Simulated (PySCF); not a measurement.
Mg(F)(I), FIMg, SMILES [F][Mg][I], PBE0/def2-SVP optimised geometry.

```
3

Mg    -0.39    -0.01     0.00
F     -2.15     0.01     0.00
I      2.15    -0.01     0.00
```

Density from PBE0/def2-TZVP, def2 effective core potentials past Kr in PySCF at that geometry. The core electrons that the potentials of I replace are not part of the density.

Minimum of the electron density along straight lines between bonded atoms, close to the bond critical point (lines longer than 1.1 times the sum of covalent radii, or with two minima, are not listed):

```json
[
 {"bond": "Mg1–F2", "length / Å": "1.753", "ρ at the minimum / e bohr⁻³": "0.082", "∇²ρ there / e bohr⁻⁵": "…", "position (fraction from the first atom)": "0.45"},
 {"bond": "Mg1–I3", "length / Å": "2.542", "ρ at the minimum / e bohr⁻³": "…", "∇²ρ there / e bohr⁻⁵": "…", "position (fraction from the first atom)": "0.36"}
]
```

Q: Some entries are withheld; supply them.

A: 
- Mg1–F2, ∇²ρ there / e bohr⁻⁵: 0.76
- Mg1–I3, ρ at the minimum / e bohr⁻³: 0.042
- Mg1–I3, ∇²ρ there / e bohr⁻⁵: 0.15
